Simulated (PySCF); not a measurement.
Gas-phase reaction: TiCl₃NH₂ + Cl = TiCl₄ + NH₂

Energies from PySCF, thermal terms from the rigid-rotor harmonic-oscillator model, ideal gas at 1 bar. † marks an energy on the PBE0/def2-TZVP geometry and frequencies. MP2 and CCSD(T) freeze the core. Open shells (unrestricted): Cl (multiplicity 2), NH₂ (multiplicity 2); the rest are closed-shell singlets. Spin-orbit splitting is ignored; it lowers the true energy and changes the entropy of Cl. TiCl₃NH₂: computed as isolated molecules; such fragments, hydroxides, amides, oligomers or adducts are transient or little studied in the gas. MP2 isn't extrapolated to the basis-set limit. CCSD(T) isn't extrapolated to the basis-set limit. Warning, large T1 diagnostic: TiCl₄, TiCl₃NH₂ (CCSD(T)/def2-SVP†).

```json
[
 {"level": "BLYP/def2-TZVP†", "ΔH°(298 K), kJ": "(withheld)"},
 {"level": "CCSD(T)/def2-SVP†", "ΔH°(298 K), kJ": "-27"},
 {"level": "M06-2X/def2-TZVP†", "ΔH°(298 K), kJ": "(withheld)"},
 {"level": "MP2/def2-SVP†", "ΔH°(298 K), kJ": "-27"},
 {"level": "PBE/def2-TZVP†", "ΔH°(298 K), kJ": "(withheld)"},
 {"level": "PBE0/def2-QZVP†", "ΔH°(298 K), kJ": "(withheld)"},
 {"level": "PBE0/def2-SVP†", "ΔH°(298 K), kJ": "-35"},
 {"level": "LDA/def2-TZVP†", "ΔH°(298 K), kJ": "-40"},
 {"level": "ωB97X-V/def2-TZVP†", "ΔH°(298 K), kJ": "-37"}
]
```

**Question.** Fill in the missing entries.

**Answer.** 
- BLYP/def2-TZVP†, ΔH°(298 K), kJ: -49
- M06-2X/def2-TZVP†, ΔH°(298 K), kJ: -32
- PBE/def2-TZVP†, ΔH°(298 K), kJ: -53
- PBE0/def2-QZVP†, ΔH°(298 K), kJ: -51
